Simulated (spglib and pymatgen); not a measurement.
Space group Fm-3m (No. 225); a = b = c = 12.342 Å, α = β = γ = 90.00°

| atom | site | symmetry | x | y | z |
|---|---|---|---|---|---|
| Cs | 8c | -43m | 0.2500 | 0.2500 | 0.2500 |
| Nd | 4b | m-3m | 0.5000 | 0.5000 | 0.5000 |
| Ag | 4a | m-3m | 0.0000 | 0.0000 | 0.0000 |
| I | 24e | 4m.m | 0.0000 | 0.0000 | 0.2476 |

**Question.** Expand the sites to the full conventional cell.

**Answer.** 40 atoms, in fractional coordinates:

```json
[
 {"atom": "Cs", "x": "0.2500", "y": "0.2500", "z": "0.2500"},
 {"atom": "Cs", "x": "0.2500", "y": "0.2500", "z": "0.7500"},
 {"atom": "Cs", "x": "0.2500", "y": "0.7500", "z": "0.2500"},
 {"atom": "Cs", "x": "0.2500", "y": "0.7500", "z": "0.7500"},
 {"atom": "Cs", "x": "0.7500", "y": "0.2500", "z": "0.2500"},
 {"atom": "Cs", "x": "0.7500", "y": "0.2500", "z": "0.7500"},
 {"atom": "Cs", "x": "0.7500", "y": "0.7500", "z": "0.2500"},
 {"atom": "Cs", "x": "0.7500", "y": "0.7500", "z": "0.7500"},
 {"atom": "Nd", "x": "0.0000", "y": "0.0000", "z": "0.5000"},
 {"atom": "Nd", "x": "0.0000", "y": "0.5000", "z": "0.0000"},
 {"atom": "Nd", "x": "0.5000", "y": "0.0000", "z": "0.0000"},
 {"atom": "Nd", "x": "0.5000", "y": "0.5000", "z": "0.5000"},
 {"atom": "Ag", "x": "0.0000", "y": "0.0000", "z": "0.0000"},
 {"atom": "Ag", "x": "0.0000", "y": "0.5000", "z": "0.5000"},
 {"atom": "Ag", "x": "0.5000", "y": "0.0000", "z": "0.5000"},
 {"atom": "Ag", "x": "0.5000", "y": "0.5000", "z": "0.0000"},
 {"atom": "I", "x": "0.0000", "y": "0.0000", "z": "0.2476"},
 {"atom": "I", "x": "0.0000", "y": "0.0000", "z": "0.7524"},
 {"atom": "I", "x": "0.0000", "y": "0.2476", "z": "0.0000"},
 {"atom": "I", "x": "0.0000", "y": "0.2524", "z": "0.5000"},
 {"atom": "I", "x": "0.0000", "y": "0.5000", "z": "0.2524"},
 {"atom": "I", "x": "0.0000", "y": "0.5000", "z": "0.7476"},
 {"atom": "I", "x": "0.0000", "y": "0.7476", "z": "0.5000"},
 {"atom": "I", "x": "0.0000", "y": "0.7524", "z": "0.0000"},
 {"atom": "I", "x": "0.2476", "y": "0.0000", "z": "0.0000"},
 {"atom": "I", "x": "0.2476", "y": "0.5000", "z": "0.5000"},
 {"atom": "I", "x": "0.2524", "y": "0.0000", "z": "0.5000"},
 {"atom": "I", "x": "0.2524", "y": "0.5000", "z": "0.0000"},
 {"atom": "I", "x": "0.5000", "y": "0.0000", "z": "0.2524"},
 {"atom": "I", "x": "0.5000", "y": "0.0000", "z": "0.7476"},
 {"atom": "I", "x": "0.5000", "y": "0.2476", "z": "0.5000"},
 {"atom": "I", "x": "0.5000", "y": "0.2524", "z": "0.0000"},
 {"atom": "I", "x": "0.5000", "y": "0.5000", "z": "0.2476"},
 {"atom": "I", "x": "0.5000", "y": "0.5000", "z": "0.7524"},
 {"atom": "I", "x": "0.5000", "y": "0.7476", "z": "0.0000"},
 {"atom": "I", "x": "0.5000", "y": "0.7524", "z": "0.5000"},
 {"atom": "I", "x": "0.7476", "y": "0.0000", "z": "0.5000"},
 {"atom": "I", "x": "0.7476", "y": "0.5000", "z": "0.0000"},
 {"atom": "I", "x": "0.7524", "y": "0.0000", "z": "0.0000"},
 {"atom": "I", "x": "0.7524", "y": "0.5000", "z": "0.5000"}
]
```

Coordinates from mp-1113269 of the Materials Project (computed, not measured). (spglib and pymatgen; tolerance 0.01 Å.)
